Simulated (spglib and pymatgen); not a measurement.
```cif
data_Bi2F2O2
_chemical_formula_sum 'Bi2 O2 F2'
_space_group_name_H-M_alt 'P21'
_space_group_IT_number 4
_space_group_name_Hall 'P 2yb'
_cell_length_a 4.00549
_cell_length_b 4.01446
_cell_length_c 5.83502
_cell_angle_alpha 90.000
_cell_angle_beta 90.007
_cell_angle_gamma 90.000
loop_
_atom_site_label
_atom_site_type_symbol
_atom_site_symmetry_multiplicity
_atom_site_Wyckoff_symbol
_atom_site_fract_x
_atom_site_fract_y
_atom_site_fract_z
_atom_site_occupancy
Bi1 Bi 2 a 0.24790 0.25595 0.28293 1
O1 O 2 a 0.24875 0.75309 0.49874 1
F1 F 2 a 0.75802 0.24702 0.00163 1
```

**Question.** What layers does a cut along (001) meet, and what is the surface unit cell?

**Answer.** Surface mesh 4.005 Å × 4.014 Å, angle 90.0°, area 16.08 Å². The stacking repeats (up to a lateral shift) every 5.835 Å. Layers (atoms within 0.1 Å grouped), per mesh:

| layer | height (Å) | atoms | gap to next (Å) |
|---|---|---|---|
| 1 | 0.00 | Bi | 1.27 |
| 2 | 1.27 | O2 | 1.27 |
| 3 | 2.53 | Bi | 1.65 |
| 4 | 4.18 | F2 | 1.65 |

Structure: Materials Project mp-1399519, relaxed with DFT. (spglib and pymatgen; tolerance 0.01 Å.)
